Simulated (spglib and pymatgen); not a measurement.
**Ga2FeO4 in Imma**

Space group Imma (No. 74); a = 5.7763 Å, b = 5.9952 Å, c = 8.4279 Å, α = β = γ = 90.00°

| atom | site | symmetry | x | y | z |
|---|---|---|---|---|---|
| Ga | 4e | mm2 | 0.0000 | 0.2500 | 0.1346 |
| Ga | 4b | 2/m.. | 0.0000 | 0.0000 | 0.5000 |
| Fe | 4d | .2/m. | 0.2500 | 0.2500 | 0.7500 |
| O | 8i | .m. | 0.2649 | 0.2500 | 0.0018 |
| O | 8h | m.. | 0.0000 | 0.0024 | 0.7353 |

### Question
Decompose the zone-centre vibrations into irreducible representations and say which are IR or Raman active.

### Answer
Point group mmm, 14 atoms in the primitive cell, 42 modes. Γ = 5Ag + 2B1g + 4B2g + 4B3g + 4Au + 9B1u + 7B2u + 7B3u. Acoustic: B1u + B2u + B3u. IR active: 8B1u + 6B2u + 6B3u. Raman active: 5Ag + 2B1g + 4B2g + 4B3g. Silent: 4Au. (Labels as in phonopy's character tables, standard setting.)

Coordinates from mp-690544 of the Materials Project (computed, not measured). Worked out with spglib and pymatgen to 0.01 Å.
